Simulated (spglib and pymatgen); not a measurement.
## K2LiNb6(PO8)3: one structure

This cell was written in a non-standard basis with a shifted origin.

```
CELL_PARAMETERS angstrom
      0.68031     7.37847    -4.24992
      8.61465    -2.68231     5.51398
      6.37948    -8.34000    -0.46748
ATOMIC_POSITIONS crystal
  K  0.02135 0.97838 0.16714
  K  0.02085 0.36878 0.27124
  Li 0.70225 0.25288 0.55834
  Nb 0.02245 0.83438 0.75684
  Nb 0.02435 0.52248 0.68474
  Nb 0.51045 0.71438 0.68364
  Nb 0.51045 0.64518 0.24154
  Nb 0.58065 0.32928 0.75464
  Nb 0.58265 0.02768 0.24474
  O  0.57545 0.54018 0.98284
  O  0.27925 0.09268 0.00864
  O  0.02005 0.03318 0.75164
  O  0.22945 0.69788 0.03274
  O  0.45975 0.46398 0.45354
  O  0.45505 0.87988 0.41924
  O  0.84125 0.35668 0.80444
  O  0.25585 0.96488 0.68894
  O  0.65095 0.17188 0.03524
  O  0.58365 0.22658 0.24414
  O  0.84505 0.98818 0.45254
  O  0.01025 0.67528 0.71234
  O  0.51035 0.90818 0.68444
  O  0.81105 0.73678 0.80704
  O  0.58755 0.12208 0.74644
  O  0.51995 0.42768 0.25564
  O  0.25485 0.38368 0.98354
  O  0.55095 0.82748 0.25394
  O  0.23245 0.64888 0.61334
  O  0.55305 0.52098 0.71564
  O  0.00665 0.30588 0.68134
  O  0.57645 0.80878 0.00974
  O  0.27905 0.25688 0.68624
  O  0.80985 0.60318 0.42454
  P  0.15185 0.17348 0.78454
  P  0.47945 0.94968 0.78424
  P  0.47985 0.39758 0.11204
```

Problem. Find the space group, the conventional cell and the occupied Wyckoff positions.

Solution. Triclinic, point group 1, Pearson symbol aP36; the primitive cell holds 36 atoms. Sites, in one of the equivalent choices of origin:

Space group P1 (No. 1); a = 8.531 Å, b = 8.542 Å, c = 8.545 Å, α = 104.08°, β = 104.20°, γ = 104.17°

```tsv
atom	site	symmetry	x	y	z
K	1a	1	0.6950	0.0892	0.4058
K	1a	1	0.3046	0.5942	0.9113
Li	1a	1	0.5791	0.5790	0.5770
Nb	1a	1	0.3539	0.1598	0.0382
Nb	1a	1	0.0406	0.3576	0.1638
Nb	1a	1	0.9714	0.8463	0.6525
Nb	1a	1	0.1606	0.0388	0.3570
Nb	1a	1	0.6555	0.9733	0.8497
Nb	1a	1	0.8487	0.6529	0.9730
P	1a	1	0.7238	0.4998	0.2754
P	1a	1	0.2759	0.7245	0.4997
P	1a	1	0.4997	0.2762	0.7238
O	1a	1	0.9751	0.4998	0.0280
O	1a	1	0.0015	0.8474	0.1534
O	1a	1	0.8472	0.1536	0.0024
O	1a	1	0.7099	0.5824	0.1330
O	1a	1	0.2061	0.3141	0.0649
O	1a	1	0.8664	0.4176	0.2888
O	1a	1	0.5528	0.3571	0.2365
O	1a	1	0.7539	0.6334	0.4491
O	1a	1	0.3144	0.0657	0.2065
O	1a	1	0.2911	0.8680	0.4196
O	1a	1	0.2344	0.5523	0.3584
O	1a	1	0.0630	0.2028	0.3096
O	1a	1	0.0241	0.9712	0.4964
O	1a	1	0.7902	0.9278	0.6833
O	1a	1	0.4483	0.7510	0.6343
O	1a	1	0.1350	0.7121	0.5843
O	1a	1	0.9294	0.6879	0.7935
O	1a	1	0.3594	0.2348	0.5506
O	1a	1	0.6321	0.4506	0.7530
O	1a	1	0.5831	0.1341	0.7089
O	1a	1	0.6829	0.7899	0.9269
O	1a	1	0.4189	0.2921	0.8671
O	1a	1	0.1537	0.0005	0.8472
O	1a	1	0.4981	0.0262	0.9729
```

The structure is the DFT-relaxed one (GGA, GGA+U or r2SCAN) of Materials Project entry mp-695505. Analysis: spglib and pymatgen, 0.01 Å.
